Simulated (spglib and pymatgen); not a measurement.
**DySBr: one structure**

The cell below is in an arbitrary setting: basis, origin, orientation and order of atoms are not standard.

```yaml
crystal:
  lattice:
    - [-1.03808, -2.91148, -2.64488]
    - [-7.09478, -5.68416, 2.78445]
    - [-4.57492, 0.39833, -4.90014]
  atoms:
    - { symbol: Br, position: [0.41408, 0.58129, 0.16834] }
    - { symbol: Br, position: [0.13344, 0.86193, 0.66834] }
    - { symbol: Dy, position: [0.13998, 0.35539, 0.16834] }
    - { symbol: Dy, position: [0.40754, 0.08783, 0.66834] }
    - { symbol: S, position: [0.69413, 0.30124, 0.66834] }
    - { symbol: S, position: [0.85339, 0.14198, 0.16834] }
```

What is the symmetry of this crystal? Give space group, standard cell and sites.

Orthorhombic, point group mmm, Pearson symbol oP6; the primitive cell holds 6 atoms. Sites, in one of the equivalent choices of origin:

Space group Pmmn, origin choice 1 (No. 59); a = 4.068 Å, b = 5.343 Å, c = 8.594 Å, α = β = γ = 90.00°

```
atom  site  symmetry       x       y       z
----  ----  --------  ------  ------  ------
Dy      2a       mm2  0.0000  0.0000  0.1338
S       2b       mm2  0.0000  0.5000  0.0796
Br      2b       mm2  0.5000  0.0000  0.3597
```

The structure is the DFT-relaxed one (GGA, GGA+U or r2SCAN) of Materials Project entry mp-28928. By spglib and pymatgen, symprec 0.01 Å.
